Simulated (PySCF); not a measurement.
Gas-phase reaction: Ti(OH)4 + O2 = TiO2 + 2 H2O2

Energies from PySCF (xtb for GFN2), thermal terms from the rigid-rotor harmonic-oscillator model, ideal gas at 1 bar. † marks an energy on the PBE0/def2-TZVP geometry and frequencies; other levels use their own. CCSD(T) freezes the core. Open shells (unrestricted): O2 (multiplicity 3); the rest are closed-shell singlets. GFN2 has no spin-polarisation term. Ti(OH)4: computed as isolated molecules; such fragments, hydroxides, amides, oligomers or adducts are transient or little studied in the gas. CCSD(T) isn't extrapolated to the basis-set limit. Warning, large T1 diagnostic: Ti(OH)4, TiO2 (CCSD(T)/def2-SVP†). Warning, point group unlike the PBE0 one: H2O2 (GFN2-xTB).

r2SCAN/def2-TZVP† gives ΔH°(298 K) = 754 kJ.

Question: What do GFN2-xTB, CCSD(T)/def2-SVP†, PBE0/def2-QZVP† give?

Answer: GFN2-xTB: 547 kJ; CCSD(T)/def2-SVP†: 730 kJ; PBE0/def2-QZVP†: 736 kJ. For scale, ΔH°(298 K) is 754 kJ at this level, 740 kJ at ωB97M-V/def2-TZVP†, and runs from 547 to 953 kJ over the 19 levels computed.
